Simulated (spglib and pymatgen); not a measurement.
NaZn2H3(SO4)2: triclinic, a = 6.3826 Å, b = 7.9329 Å, c = 8.9995 Å, α = 99.79°, β = 109.58°, γ = 112.28°.

**Question.** Give the spacings of the planes (133) and (103) and the angle between them.

**Answer.** d(133) = 1.273 Å, d(103) = 2.044 Å, angle between normals 29.8°; both lie in the zone [3 0 -1].

**Question.** Compute d for (212) and (320) and their interplanar angle.

**Answer.** d(212) = 1.612 Å, d(320) = 1.340 Å, angle between normals 21.2°; both lie in the zone [-4 6 1].

**Question.** Give the spacings of the planes (031) and (311) and the angle between them.

**Answer.** d(031) = 2.033 Å, d(311) = 1.404 Å, angle between normals 44.5°; both lie in the zone [2 3 -9].

The structure is the DFT-relaxed one (GGA, GGA+U or r2SCAN) of Materials Project entry mp-24488. By spglib and pymatgen, symprec 0.01 Å.
